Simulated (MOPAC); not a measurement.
Job for MOPAC: AM1 on AlF+, 2S+1 = 2, a spin state set in the input, which need not be the lowest, a point of a bond scan (R = 1.607 Å). Charge +1.

```
AM1 1SCF PRECISE CHARGE=1 UHF MS=0.5 THREADS=1
AlF

F      0.00000000 1     0.00000000 1     0.00000000 1
Al     0.00000000 1     0.00000000 1     1.60744900 1
```

The log:

```
*******************************************************************************
 **                                                                           **
 **                              MOPAC v23.2.5                                **
 **                                                                           **
 *******************************************************************************
 ** MOPAC's Digital Object Identifier: https://doi.org/10.5281/zenodo.6511958 **
 **                                                                           **
 ** Please cite the open-source release paper for use of this MOPAC version:  **
 ** J. E. Moussa and J. J. P. Stewart (2026)                                  **
 ** MOPAC: An open-source semiempirical molecular orbital program             **
 ** J. Open Source Softw., 11(119), 8025, https://doi.org/10.21105/joss.08025 **
 *******************************************************************************

                              AM1 CALCULATION RESULTS

 *******************************************************************************
 *  AM1        - The AM1 Hamiltonian to be used
 *  UHF        - UNRESTRICTED HARTREE-FOCK CALCULATION
 *
 *
 *
 *                 CHARGE ON SYSTEM = +1
 *
 *
 *
 *  MS=        - IN MECI, MAGNETIC COMPONENT OF SPIN =  0.5
 *  PRECISE    - TIGHTER CRITERIA TO BE USED
 *  1SCF       - DO 1 SCF AND THEN STOP
 *  THREADS=1  - MULTI-THREADING NOT USED
 *  T=         - A TIME OF 172800.0 SECONDS REQUESTED
 *  DUMP=N     - RESTART FILE WRITTEN EVERY 7200.0 SECONDS REQUESTED
 *******************************************************************************
AM1 1SCF PRECISE CHARGE=1 UHF MS=0.5 THREADS=1
 AlF

   ATOM   CHEMICAL          X               Y               Z
  NUMBER   SYMBOL      (ANGSTROMS)     (ANGSTROMS)     (ANGSTROMS)

     1       F          0.00000000  *   0.00000000  *   0.00000000  *
     2      Al          0.00000000  *   0.00000000  *   1.60744900  *



          CARTESIAN COORDINATES

    NO.       ATOM           X           Y           Z

     1         F          0.0000      0.0000      0.0000
     2        Al          0.0000      0.0000      1.6074

  F: (AM1): M.J.S. DEWAR AND E. G. ZOEBISCH, THEOCHEM, 180, 1 (1988).
 Al: (AM1): M. J. S. Dewar, A. J. Holder, Organometallics, 9, 508-511 (1990).

           Empirical Formula: F Al  =     2 atoms



      MOLECULAR POINT GROUP   :   C*v


          UHF CALCULATION, NO. OF ALPHA ELECTRONS =    5
                           NO. OF BETA  ELECTRONS =    4

 -------------------------------------------------------------------------------
 AM1 1SCF PRECISE CHARGE=1 UHF MS=0.5 THREADS=1
 AlF



     1SCF WAS SPECIFIED, SO BFGS WAS NOT USED
     SCF FIELD WAS ACHIEVED


                              AM1 CALCULATION
                                                       MOPAC v23.2.5 Linux




          FINAL HEAT OF FORMATION =        129.88902 KCAL/MOL =     543.45565 KJ/MOL


          COSMO AREA              =         79.04 SQUARE ANGSTROMS
          COSMO VOLUME            =         64.84 CUBIC ANGSTROMS

          IONIZATION POTENTIAL    =         16.679315 EV
          ALPHA SOMO LUMO (EV)    =        -16.679 -6.322
          BETA  SOMO LUMO (EV)    =        -20.575 -8.935
          NO. OF ALPHA ELECTRONS  =          5
          NO. OF BETA  ELECTRONS  =          4
          MOLECULAR WEIGHT        =         45.9799         POINT GROUP:  C*v

          MOLECULAR DIMENSIONS (Angstroms)

            Atom       Atom       Distance
           Al     2    F     1     1.60745
           Al     2    F     1     0.00000
            F     1   Al     2     0.00000


          SCF CALCULATIONS        =          1





   ATOM   CHEMICAL          X               Y               Z
  NUMBER   SYMBOL      (ANGSTROMS)     (ANGSTROMS)     (ANGSTROMS)

     1       F          0.00000000  *   0.00000000  *   0.00000000  *
     2      Al          0.00000000  *   0.00000000  *   1.60744900  *

                             CARTESIAN COORDINATES

   1    F        0.000000000     0.000000000     0.000000000
   2   Al        0.000000000     0.000000000     1.607449000


           Empirical Formula: F Al  =     2 atoms



      MOLECULAR POINT GROUP   :   C*v


          ALPHA EIGENVALUES
 -54.16559 -22.15239 -20.60966 -20.60966 -16.67932  -6.32222  -6.32222  -2.97167


           BETA EIGENVALUES
 -53.73173 -21.19174 -20.57496 -20.57496  -8.93511  -5.80053  -5.80053  -2.27521


              NET ATOMIC CHARGES AND DIPOLE CONTRIBUTIONS

  ATOM NO.   TYPE          CHARGE      No. of ELECS.   s-Pop       p-Pop
    1          F          -0.271502        7.2715     1.86915     5.40235
    2         Al           1.271502        1.7285     1.09370     0.63479
 DIPOLE           X         Y         Z       TOTAL
 POINT-CHG.     0.000     0.000     5.286     5.286
 HYBRID         0.000     0.000    -0.675     0.675
 SUM            0.000     0.000     4.611     4.611


          ATOMIC ORBITAL ELECTRON POPULATIONS

     Atom    s        px        py        pz
    1  F   1.86915   1.85351   1.85351   1.69534
    2 Al   1.09370   0.14649   0.14649   0.34180


                    (SZ)    =    0.500000
                    (S**2)  =    0.752132


          ATOMIC ORBITAL SPIN POPULATIONS

    Atom   Total    s     px     py     pz
         Atomic
    1  F  0.0968 -0.001 -0.009 -0.009  0.115
    2 Al  0.9032  0.731  0.009  0.009  0.155

 **********************
 *                    *
 * JOB ENDED NORMALLY *
 *                    *
 **********************




 == MOPAC DONE ==
```

The run finished.

Cost: about 0.020 core-seconds (a rough figure).
